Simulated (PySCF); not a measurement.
Gas-phase reaction: H3SiSiCl3 + 3 Cl → 2 SiHCl3 + H

Computed with PySCF (xtb for GFN2) and rigid-rotor harmonic-oscillator thermochemistry at 1 bar. † marks an energy on the PBE0/def2-TZVP geometry and frequencies; other levels use their own. CCSD(T) freezes the core. 6-31G* has spherical d functions here. Open shells (unrestricted): Cl (multiplicity 2, electronic degeneracy 6), H (multiplicity 2); the rest are closed-shell singlets. GFN2 has no spin-polarisation term. Spin-orbit splitting is ignored; it lowers the true energy and changes the entropy of Cl. H3SiSiCl3: computed as isolated molecules; such fragments, hydroxides, amides, oligomers or adducts are transient or little studied in the gas. CCSD(T) isn't extrapolated to the basis-set limit. The harmonic model lacks anharmonicity and excited electronic states, which grow with temperature; levels with a mode under 35 cm⁻¹ are left out. Internal rotation in H3SiSiCl3 is treated as a harmonic vibration of one conformer, which makes the entropy rough.

```
level              ΔE electronic, kJ  ΔH°(298 K), kJ  ΔS°(298 K), J/K  ΔG°(1600 K), kJ
-----------------  -----------------  --------------  ---------------  ---------------
CCSD(T)/def2-SVP†               -578            -588             -138             -361
GFN2-xTB                        -595            -607             -142             -376
HF/6-31G*                       -446            -457             -136             -234
M06-2X/def2-TZVP†               -685            -695             -138             -468
PBE/def2-SVP                    -664            -674             -136             -450
PBE0/def2-TZVP                  -671            -681             -138             -454
```
ΔH° is lowest at M06-2X/def2-TZVP† and highest at HF/6-31G*. No reference value is set beside these.
